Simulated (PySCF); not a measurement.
Al(AsH2)(Me)(OH) (CH6AlAsO), SMILES [OH][Al]([AsH2])[CH3].

The structure is a stationary point at PBE0-D3(BJ)/def2-SVP. The structure was generated by enumeration; whether it is a known compound was not checked. One conformer was computed; it need not be the lowest.

Calculation: PBE/def2-TZVP run with PySCF.

The molecule is in vacuum.

```json
{
 "total_energy": "-2594.76472 hartree",
 "highest_occupied_level": "-5.89 eV",
 "lowest_empty_level": "-1.20 eV",
 "orbital_gap": "4.69 eV",
 "dipole_moment": "0.435 e·Å",
 "quadrupole, principal values (traceless, Buckingham form, about the centre of nuclear charge)": "-4.94, 0.54, 4.40 D·Å",
 "mean_static_polarisability": "77.3 bohr³ (11.46 Å³)",
 "polarisability_principal_values": "62.5, 73.3, 96.1 bohr³"
}
```
